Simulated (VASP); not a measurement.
# VSe2: structure and properties in VASP, part 8 of 14

Aim: relax VSe2, then compute properties on the relaxed cell. The start is a computed cell from the Materials Project.

VASP 6.6.1, plane waves and PAW; the level of theory is named at each step.

Still holding for the runs below: The magnetic order comes from the search above, where another run lay slightly lower; longer or canted patterns were not tried. The cell is doubled for it, so bands and modes from the zone boundary of the chemical cell fold onto Γ and the labels are those of the larger cell.

So far, largest spin moment in the PAW sphere (μB): step 2 (magnetic order: ferromagnetic) 1.42; step 3 (magnetic order: antiferromagnetic, q = (0, 0, 1/2)) 1.42; step 4 (magnetic order: antiferromagnetic, q = (1/2, 1/2, 1/2)) 1.42; step 5 (magnetic order: antiferromagnetic, q = (1/2, 1/2, 0)) 1.43; step 7 (full relaxation (PBEsol + U)) 1.46.

### Step 10. Bands along the symmetry lines (PBEsol + U)

Level of this step: PBEsol, DFT+U (V d 5 eV), spin-polarised from an antiferromagnetic start; plane waves and PAW (V_sv, Se) (VASP).

The mesh alone shows little of the dispersion and can miss band extrema, so KPOINTS_OPT adds a path through the symmetry points after the self-consistent cycle.

Contents of INCAR:

```
SYSTEM = VSe2
PREC = Accurate
ENCUT = 400
EDIFF = 1E-06
NELM = 100
ISMEAR = 0
SIGMA = 0.05
LREAL = .FALSE.
ALGO = Normal
GGA = PS
NBANDS = 44
ISPIN = 2
MAGMOM = 1.456 -1.456 0.068 -0.068 -0.068 0.068
LDAU = .TRUE.
LDAUTYPE = 2
LDAUL = 2 -1
LDAUU = 5 0
LDAUJ = 0 0
LDAUPRINT = 1
LASPH = .TRUE.
LMAXMIX = 4
LORBIT = 11
LWAVE = .FALSE.
LCHARG = .FALSE.
KPAR = 8
```

Contents of POSCAR:

```
VSe2
1.0
    6.9527219935     -0.0716169525      0.0353403117
    1.7071694482      2.9569042215      0.0000000000
    3.5080823158     -0.0541227883      6.1908409255
V Se
2 4
Direct
    0.0000000000      0.0000000000      0.0000000000
    0.5000000000      0.0000000000      0.0000000000
    0.7951114579      0.3302464100      0.7492842642
    0.2951114579      0.3302464100      0.7492842642
    0.7048885421      0.6697535900      0.2507157358
    0.2048885421      0.6697535900      0.2507157358
```

Contents of KPOINTS:

```
Automatic mesh
0
Gamma
9 9 9
0 0 0
```

Contents of KPOINTS_OPT:

```
Line mode
16
Line-mode
Reciprocal
 -0.50000000  -0.50000000  -0.50000000 X
  0.00000000   0.00000000   0.00000000 GAMMA

  0.00000000   0.00000000   0.00000000 GAMMA
  0.50000000   0.00000000   0.50000000 Y

  0.00000000  -0.50000000   0.00000000 L
  0.00000000   0.00000000   0.00000000 GAMMA

  0.00000000   0.00000000   0.00000000 GAMMA
 -0.50000000   0.00000000   0.00000000 Z

 -1.00000000  -0.50000000  -0.50000000 N
  0.00000000   0.00000000   0.00000000 GAMMA

  0.00000000   0.00000000   0.00000000 GAMMA
  0.00000000   0.00000000   0.50000000 M

 -0.50000000  -0.50000000   0.00000000 R
  0.00000000   0.00000000   0.00000000 GAMMA
```

Potentials, in the order of the species: V_sv and Se (PBE family, release 64).

Run with:

```console
$ mpirun -np 8 vasp_std
```

The program printed:

```text
[... set-up lines as in an earlier step ...]
 entering main loop
       N       E                     dE             d eps       ncg     rms          rms(c)
DAV:   1     0.421736317026E+03    0.42174E+03   -0.21085E+04 39928   0.889E+02
DAV:   2    -0.778293891766E+01   -0.42952E+03   -0.40460E+03 38972   0.283E+02
DAV:   3    -0.365253811778E+02   -0.28742E+02   -0.28175E+02 43780   0.732E+01
DAV:   4    -0.369801140714E+02   -0.45473E+00   -0.45390E+00 42196   0.924E+00
DAV:   5    -0.369831569356E+02   -0.30429E-02   -0.30422E-02 42456   0.885E-01    0.282E+01
DAV:   6    -0.410421342780E+02   -0.40590E+01   -0.38862E+01 38880   0.495E+01    0.390E+01
DAV:   7    -0.303877128021E+02    0.10654E+02   -0.61141E+01 40552   0.545E+01    0.122E+01
DAV:   8    -0.293106793551E+02    0.10770E+01   -0.53623E+00 38972   0.101E+01    0.511E+00
DAV:   9    -0.296917226529E+02   -0.38104E+00   -0.24413E+00 41648   0.466E+00    0.333E+00
DAV:  10    -0.298993791422E+02   -0.20766E+00   -0.31475E-01 39612   0.281E+00    0.210E+00
DAV:  11    -0.300198662333E+02   -0.12049E+00   -0.86840E-02 40196   0.188E+00    0.929E-01
DAV:  12    -0.300577471768E+02   -0.37881E-01   -0.27730E-02 43244   0.922E-01    0.585E-01
DAV:  13    -0.300723412880E+02   -0.14594E-01   -0.11995E-02 42312   0.579E-01    0.377E-01
DAV:  14    -0.300797610657E+02   -0.74198E-02   -0.12888E-02 44348   0.613E-01    0.255E-01
DAV:  15    -0.300812597654E+02   -0.14987E-02   -0.18737E-03 38876   0.271E-01    0.115E-01
DAV:  16    -0.300821675748E+02   -0.90781E-03   -0.16536E-03 41236   0.247E-01    0.118E-01
DAV:  17    -0.300827622131E+02   -0.59464E-03   -0.47375E-04 39596   0.148E-01    0.899E-02
DAV:  18    -0.300831025934E+02   -0.34038E-03   -0.41745E-04 42160   0.110E-01    0.737E-02
DAV:  19    -0.300836697129E+02   -0.56712E-03   -0.14121E-03 41836   0.194E-01    0.570E-02
DAV:  20    -0.300842436532E+02   -0.57394E-03   -0.24866E-03 42220   0.251E-01    0.482E-02
DAV:  21    -0.300846439118E+02   -0.40026E-03   -0.25370E-03 42680   0.260E-01    0.411E-02
DAV:  22    -0.300847986430E+02   -0.15473E-03   -0.77345E-04 44252   0.131E-01    0.324E-02
DAV:  23    -0.300848453140E+02   -0.46671E-04   -0.46905E-05 41768   0.347E-02    0.186E-02
DAV:  24    -0.300848757059E+02   -0.30392E-04   -0.15059E-04 45556   0.708E-02    0.103E-02
DAV:  25    -0.300848887461E+02   -0.13040E-04   -0.94245E-05 44848   0.494E-02    0.623E-03
DAV:  26    -0.300848921046E+02   -0.33586E-05   -0.13731E-05 39776   0.180E-02    0.416E-03
DAV:  27    -0.300848934187E+02   -0.13140E-05   -0.66119E-06 35292   0.154E-02    0.210E-03
DAV:  28    -0.300848936044E+02   -0.18572E-06   -0.20044E-06 28288   0.754E-03
   1 F= -.30084894E+02 E0= -.30084201E+02  d E =-.138612E-02  mag=    -0.0000
 Start KPOINTS_OPT (optional k-point list driver)
k-point batch [1-112\112]
       N       E                     dE             ncg
DAV:   1    -0.149099776548E+05   -0.88726E+05    21992
DAV:   2    -0.626348112812E+05   -0.47725E+05    21932
DAV:   3    -0.654906854628E+05   -0.28559E+04    23784
DAV:   4    -0.655336904725E+05   -0.43005E+02    22204
DAV:   5    -0.655339694616E+05   -0.27899E+00    22844
DAV:   6    -0.655339727068E+05   -0.32452E-02    22776
DAV:   7    -0.655339727629E+05   -0.56123E-04    22516
DAV:   8    -0.655339727642E+05   -0.12297E-05    16464
DAV:   9    -0.655339727643E+05   -0.17836E-06    13856
```

Elapsed: 4.3 min, on 8 MPI ranks of Intel Xeon 6975P-C (Granite Rapids), shared host; peak memory 14 GiB; 34 min of CPU time.

From OUTCAR (step 10):

```text
   k-points           NKPTS =    205   k-points in BZ     NKDIM =    205   number of bands    NBANDS=     44

   NELECT =      50.0000    total number of electrons

atom =   1  type =  1  l = 2

 onsite density matrix

spin component  1

  0.3594 -0.0702  0.1940 -0.0050 -0.0761
 -0.0702  0.3698 -0.0650 -0.0352 -0.0860
  0.1940 -0.0650  0.7435  0.1127 -0.1120
 -0.0050 -0.0352  0.1127  0.4105 -0.0702
 -0.0761 -0.0860 -0.1120 -0.0702  0.2715

spin component  2

 occupancies and eigenvectors

  o =  0.0405  v =  0.0000  0.0000  0.0000  0.0000  0.0000 -0.3283  0.1103 -0.8987 -0.1910  0.1895      0.0000  0.0000  0.0000  0.0000  0.0000  0.0000  0.0000  0.0000  0.0000  0.0000
  o =  0.0635  v =  0.0000  0.0000  0.0000  0.0000  0.0000  0.6146 -0.2770 -0.4353  0.4798 -0.3548      0.0000  0.0000  0.0000  0.0000  0.0000  0.0000  0.0000  0.0000  0.0000  0.0000
  o =  0.0685  v =  0.0000  0.0000  0.0000  0.0000  0.0000  0.4285  0.4462 -0.0000  0.2576  0.7422      0.0000  0.0000  0.0000  0.0000  0.0000  0.0000  0.0000  0.0000  0.0000  0.0000
  o =  0.1481  v = -0.4233 -0.4608  0.0000 -0.2661 -0.7332  0.0000  0.0000  0.0000  0.0000  0.0000      0.0000  0.0000  0.0000  0.0000  0.0000  0.0000  0.0000  0.0000  0.0000  0.0000
  o =  0.2599  v =  0.0000  0.0000  0.0000  0.0000  0.0000  0.5143  0.4014 -0.0535 -0.6952 -0.2969      0.0000  0.0000  0.0000  0.0000  0.0000  0.0000  0.0000  0.0000  0.0000  0.0000
  o =  0.2862  v =  0.7354 -0.1111 -0.4792  0.1924 -0.4246  0.0000  0.0000  0.0000  0.0000  0.0000      0.0000  0.0000  0.0000  0.0000  0.0000  0.0000  0.0000  0.0000  0.0000  0.0000
  o =  0.2868  v =  0.0000  0.0000  0.0000  0.0000  0.0000 -0.2576  0.7422 -0.0000  0.4285 -0.4462      0.0000  0.0000  0.0000  0.0000  0.0000  0.0000  0.0000  0.0000  0.0000  0.0000
  o =  0.3987  v = -0.2812 -0.4676 -0.1419  0.8098  0.1623  0.0000  0.0000  0.0000  0.0000  0.0000      0.0000  0.0000  0.0000  0.0000  0.0000  0.0000  0.0000  0.0000  0.0000  0.0000
  o =  0.4290  v =  0.2661 -0.7332 -0.0000 -0.4233  0.4608  0.0000  0.0000  0.0000  0.0000  0.0000      0.0000  0.0000  0.0000  0.0000  0.0000  0.0000  0.0000  0.0000  0.0000  0.0000
  o =  0.8927  v = -0.3608  0.1380 -0.8662 -0.2391  0.2083  0.0000  0.0000  0.0000  0.0000  0.0000      0.0000  0.0000  0.0000  0.0000  0.0000  0.0000  0.0000  0.0000  0.0000  0.0000

atom =   2  type =  1  l = 2

 onsite density matrix

spin component  1

spin component  2

 occupancies and eigenvectors

  o =  0.0405  v = -0.3283  0.1103 -0.8987 -0.1910  0.1895  0.0000  0.0000  0.0000  0.0000  0.0000      0.0000  0.0000  0.0000  0.0000  0.0000  0.0000  0.0000  0.0000  0.0000  0.0000
  o =  0.0635  v =  0.6146 -0.2770 -0.4353  0.4798 -0.3548  0.0000  0.0000  0.0000  0.0000  0.0000      0.0000  0.0000  0.0000  0.0000  0.0000  0.0000  0.0000  0.0000  0.0000  0.0000
  o =  0.0685  v =  0.4285  0.4462 -0.0000  0.2576  0.7422  0.0000  0.0000  0.0000  0.0000  0.0000      0.0000  0.0000  0.0000  0.0000  0.0000  0.0000  0.0000  0.0000  0.0000  0.0000
  o =  0.1481  v =  0.0000  0.0000  0.0000  0.0000  0.0000 -0.4233 -0.4608  0.0000 -0.2661 -0.7332      0.0000  0.0000  0.0000  0.0000  0.0000  0.0000  0.0000  0.0000  0.0000  0.0000
  o =  0.2599  v =  0.5143  0.4014 -0.0535 -0.6952 -0.2969  0.0000  0.0000  0.0000  0.0000  0.0000      0.0000  0.0000  0.0000  0.0000  0.0000  0.0000  0.0000  0.0000  0.0000  0.0000
  o =  0.2862  v =  0.0000  0.0000  0.0000  0.0000  0.0000  0.7354 -0.1111 -0.4792  0.1924 -0.4246      0.0000  0.0000  0.0000  0.0000  0.0000  0.0000  0.0000  0.0000  0.0000  0.0000
  o =  0.2868  v = -0.2576  0.7422 -0.0000  0.4285 -0.4462  0.0000  0.0000  0.0000  0.0000  0.0000      0.0000  0.0000  0.0000  0.0000  0.0000  0.0000  0.0000  0.0000  0.0000  0.0000
  o =  0.3987  v =  0.0000  0.0000  0.0000  0.0000  0.0000 -0.2812 -0.4676 -0.1419  0.8098  0.1623      0.0000  0.0000  0.0000  0.0000  0.0000  0.0000  0.0000  0.0000  0.0000  0.0000
  o =  0.4290  v =  0.0000  0.0000  0.0000  0.0000  0.0000  0.2661 -0.7332 -0.0000 -0.4233  0.4608      0.0000  0.0000  0.0000  0.0000  0.0000  0.0000  0.0000  0.0000  0.0000  0.0000
  o =  0.8927  v =  0.0000  0.0000  0.0000  0.0000  0.0000 -0.3608  0.1380 -0.8662 -0.2391  0.2083      0.0000  0.0000  0.0000  0.0000  0.0000  0.0000  0.0000  0.0000  0.0000  0.0000

 E-fermi :   4.6065

 spin component 1
 k-point     1 :       0.0000    0.0000    0.0000
  band No.  band energies     occupation
    ...
     20       2.9535      1.00000
     21       3.1904      1.00000
     22       3.8398      1.00000
     23       3.9801      1.00000
     24       4.5543      0.93012
     25       5.2018      0.00000
     26       5.2574      0.00000
     27       5.4404      0.00000
     28       5.9427      0.00000
     29       6.3092      0.00000
    ...

 k-point     2 :       0.1111    0.0000    0.0000
  band No.  band energies     occupation
    ...
     20       2.8232      1.00000
     21       3.0815      1.00000
     22       3.8209      1.00000
     23       4.0123      1.00000
     24       4.5057      0.99781
     25       4.9801      0.00000
     26       5.0022      0.00000
     27       5.5795      0.00000
     28       5.9883      0.00000
     29       6.3844      0.00000
    ...

  Total        0.0476099      0.0310179     -0.0084043     -0.0143692     -0.0005910      0.0015248
  in kB        0.5975135      0.3892798     -0.1054760     -0.1803357     -0.0074175      0.0191364
  external PRESSURE =       0.2937724 kB  Pullay stress =       0.0000000 kB

 POSITION                                       TOTAL-FORCE (eV/Angst)
 -----------------------------------------------------------------------------------
      0.00000      0.00000      0.00000         0.000000     -0.000000      0.000000
      3.47636     -0.03581      0.01767         0.000000     -0.000000     -0.000000
      8.72053      0.87901      4.66680         0.007101     -0.004100     -0.002881
      5.24417      0.91482      4.64913         0.007101     -0.004100     -0.002881
      6.92381      1.91635      1.57705        -0.007101      0.004100      0.002881
      3.44745      1.95215      1.55938        -0.007101      0.004100      0.002881
 -----------------------------------------------------------------------------------
    total drift:                                0.000000      0.000000      0.000000

  FREE ENERGIE OF THE ION-ELECTRON SYSTEM (eV)
  ---------------------------------------------------
  free  energy   TOTEN  =       -30.0848936044 eV

  energy  without entropy=      -30.0835074822  energy(sigma->0) =      -30.08420054

[... 11 parts as in an earlier step ...]

[... 7 further parts left out ...]
```

Spin-orbit coupling is off here; it would split degenerate levels.

Numbers from this step:

```yaml
bands: 44
pressure: 0.02938 GPa
```

Both spin channels agree. Electronic bands along the path, in eV, zero at the Fermi level; # counts the bands kept:

| point | #10 | #11 | #12 | #13 | #14 | #15 | #16 | #17 |
| --- | --- | --- | --- | --- | --- | --- | --- | --- |
| X | -2.48 | -2.00 | -1.76 | -1.73 | 0.58 | 1.02 | 1.73 | 2.01 |
| 0.47 of the way | -2.10 | -1.93 | -1.30 | -0.53 | 0.46 | 1.13 | 2.04 | 2.19 |
| Γ | -0.77 | -0.63 | -0.05 | 0.60 | 0.65 | 0.83 | 1.34 | 1.70 |
| 0.53 of the way | -0.91 | -0.74 | -0.38 | -0.07 | 0.01 | 1.20 | 1.32 | 1.97 |
| Y | -0.68 | -0.64 | -0.51 | -0.34 | -0.32 | 1.24 | 1.29 | 1.61 |
| jump to L | -1.81 | -1.43 | -1.31 | -1.02 | 0.26 | 0.53 | 1.60 | 2.03 |
| 0.53 of the way | -1.87 | -1.69 | -0.71 | -0.63 | 0.47 | 0.78 | 1.70 | 2.13 |
| Γ | -0.77 | -0.63 | -0.05 | 0.60 | 0.65 | 0.83 | 1.34 | 1.70 |
| 0.47 of the way | -0.83 | -0.71 | -0.32 | -0.07 | 0.00 | 1.11 | 1.44 | 1.98 |
| Z | -1.37 | -0.90 | -0.85 | -0.54 | -0.34 | 1.22 | 1.49 | 2.25 |
| jump to N | -1.81 | -1.43 | -1.31 | -1.02 | 0.26 | 0.53 | 1.60 | 2.03 |
| 0.53 of the way | -1.87 | -1.69 | -0.71 | -0.63 | 0.47 | 0.78 | 1.70 | 2.13 |
| Γ | -0.77 | -0.63 | -0.05 | 0.60 | 0.65 | 0.83 | 1.34 | 1.70 |
| 0.47 of the way | -0.95 | -0.89 | -0.43 | 0.59 | 0.59 | 0.75 | 1.49 | 1.74 |
| M | -1.52 | -1.06 | -0.38 | 0.52 | 0.59 | 0.65 | 1.58 | 1.78 |
| jump to R | -2.48 | -2.00 | -1.76 | -1.73 | 0.58 | 1.02 | 1.73 | 2.01 |
| 0.47 of the way | -2.10 | -1.93 | -1.30 | -0.53 | 0.46 | 1.13 | 2.04 | 2.19 |
| Γ | -0.77 | -0.63 | -0.05 | 0.60 | 0.65 | 0.83 | 1.34 | 1.70 |

Of the projections kept (V, Se), the largest for each band there; the rest of the weight can lie on other orbitals:

| point | #10 | #11 | #12 | #13 | #14 | #15 | #16 | #17 |
| --- | --- | --- | --- | --- | --- | --- | --- | --- |
| X | Se 0.77 | Se 0.69 | Se 0.72 | V 0.60 | V 0.97 | V 0.83 | V 0.78 | V 0.87 |
| Γ | Se 0.91 | V 0.92 | Se 0.97 | V 0.97 | Se 0.97 | Se 0.97 | V 0.92 | V 0.89 |
| Y | Se 0.56 | Se 0.91 | V 0.71 | Se 0.55 | Se 0.75 | V 0.90 | V 0.73 | V 0.78 |
| L | V 0.58 | Se 0.91 | Se 0.92 | Se 0.91 | V 0.88 | V 0.99 | V 0.92 | V 0.85 |
| Γ | Se 0.91 | V 0.92 | Se 0.97 | V 0.97 | Se 0.97 | Se 0.97 | V 0.92 | V 0.89 |
| Z | Se 0.81 | V 0.53 | Se 0.62 | Se 0.78 | V 0.87 | V 0.78 | V 0.87 | V 0.66 |

There is no gap at this level.

(Continued in part 9 of 14.)

[Lines on the potential files, build, host, timing and source positions are cut from VASP's logs without a mark.]

[Logs are printed without paths, hosts, clocks, repeated set-up lines and the standing remarks that a program may print on its own settings, such as how far it seeks lower states.]

[Hosts, paths, dates, database ids (printed as entryN), source tags and the programs' standing remarks are cut or masked in the printed files.]

[A measured line is paired with the nearest computed mode of its activity, which favours agreement.]

[In band tables of VASP the shares of atoms and orbitals are scaled to a sum of 1 inside the atoms' spheres.]
